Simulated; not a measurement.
System: TaH₄, net charge 0, doublet state. The spin state was set by rule; other spins were not relaxed. SMILES: [TaH4]
Structure (B3LYP-D3(BJ)/def2-TZVP minimum search):
```xyz
5

Ta     0.0000     0.0000     0.0000
H      1.2794    -0.3060     1.1926
H     -1.2734     1.0403     0.6701
H     -0.6366    -1.5968    -0.4446
H      0.6306     0.8626    -1.4181
```
Charge 0, spin multiplicity 2.

Quantity: vertical ionisation energy (to the singlet state of charge +1; each state is the SCF solution reached for its spin; the molecule has degenerate orbitals, so one determinant may break the symmetry; for the singlet T1 is 0.026), in eV. Correlated levels leave the core frozen unless marked. UHF or UKS for open shells. Spin-orbit coupling is left out. The frozen core is the preceding noble-gas configuration, with the filled d and f shells of earlier blocks. Past Kr the def2 sets carry scalar-relativistic core potentials. CBS(X,Y): correlation extrapolated as X^-3; Hartree-Fock from the larger set.

```csv
level,program,vertical ionisation energy (eV)
HF/def2-TZVPPD,unnamed code,7.47
PBE/def2-TZVPD,unnamed code,7.75
r2SCAN/def2-TZVPD,unnamed code,7.85
PBE0/def2-TZVPD,unnamed code,7.87
```

**Question.** Estimate the value at CCSD(T)/CBS(def2-TZVPPD,def2-QZVPPD) as computed with an electronic-structure code.

**Answer.** 7.82 eV, so PBE0/def2-TZVPD differs from it by 0.05 eV.
